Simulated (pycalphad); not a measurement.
CALPHAD calculation (pycalphad, COST 507 light-alloy database (1999)), 1 atm. The data set is of 1999 and partly superseded. Amounts are mole fractions of atoms. Kinetics are ignored, which matters at the lower temperatures.

Q: Give the equilibrium state of Mg-1.96Al (at.%) at 375 K.

A: HCP_A3, fraction 0.975, with 0.97 Al at.%; ALMG_GAMMA, fraction 0.025, with 41.4 Al at.%.

Q: Give the equilibrium state of Mg-1.96Al (at.%) at 900 K.

A: HCP_A3, fraction 0.731, with 1.2 Al at.%; LIQUID, fraction 0.269, with 4.0 Al at.%.

Database names, with the compositions (at.%) that they take in these runs: ALMG_GAMMA: Mg 59 Al 41. HCP_A3 is hcp.
